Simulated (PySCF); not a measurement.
Gas-phase reaction: 2 GaH + Ga2H6 + 4 C2H6 + 2 N2 ⇌ 4 Ga(CH3)2NH2

Energies from PySCF, thermal terms from the rigid-rotor harmonic-oscillator model, ideal gas at 1 bar. † marks an energy on the PBE0/def2-TZVP geometry and frequencies; other levels use their own. MP2 freezes the core. All species are closed-shell singlets. Ga: all electrons, no relativistic terms. GaH, Ga2H6, Ga(CH3)2NH2: computed as isolated molecules; such fragments, hydroxides, amides, oligomers or adducts are transient or little studied in the gas. MP2 isn't extrapolated to the basis-set limit.

M06-2X/def2-TZVP† gives ΔH°(298 K) = -540 kJ.

Task: What do HF/def2-TZVP†, MP2/def2-SVP†, PBE/def2-SVP give?

Result: HF/def2-TZVP†: -245 kJ; MP2/def2-SVP†: -416 kJ; PBE/def2-SVP: -445 kJ. For scale, ΔH°(298 K) is -540 kJ at this level, -468 kJ at ωB97M-V/def2-TZVP†, and runs from -709 to -168 kJ over the 18 levels computed.
